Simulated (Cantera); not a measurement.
Predominance diagram of Li at 1550 K against the partial pressures of O₂ and F₂ (log10, bar). Cantera with NASA thermochemical tables; ideal gases at 1 bar, condensed phases pure. Candidates: Li(l), LiF(l), Li₂O(s). Only these pure phases compete in this equilibrium. Not in the tables: the peroxide.

```
log p(F₂) \ log p(O₂)
        columns: -15, -14.2, -13.4, -12.6, -11.8, -11.1, -10.3, -9.5, -8.7, -7.9, -7.1, -6.3, -5.5, -4.7, -3.9, -3.2, -2.4, -1.6, -0.8, 0
      0  A A A A A A A A A A A A A A A A A A A A
   -2.2  A A A A A A A A A A A A A A A A A A A A
   -4.5  A A A A A A A A A A A A A A A A A A A A
   -6.8  A A A A A A A A A A A A A A A A A A A A
     -9  A A A A A A A A A A A A A A A A A A A A
  -11.2  A A A A A A A A A A A A A A A A A A A A
  -13.5  A A A A A A A A A A A A A A A A A A A A
  -15.8  A A A A A A A A A A A A A A A A A A A A
    -18  A A A A A A A A A A A A A A A A A A A A
  -20.2  A A A A A A A A A A A A A A A A A B B B
  -22.5  A A A A A A A A A A A B B B B B B B B B
  -24.8  A A A A A B B B B B B B B B B B B B B B
    -27  B B B B B B B B B B B B B B B B B B B B
```

A: LiF(l); B: Li₂O(s).
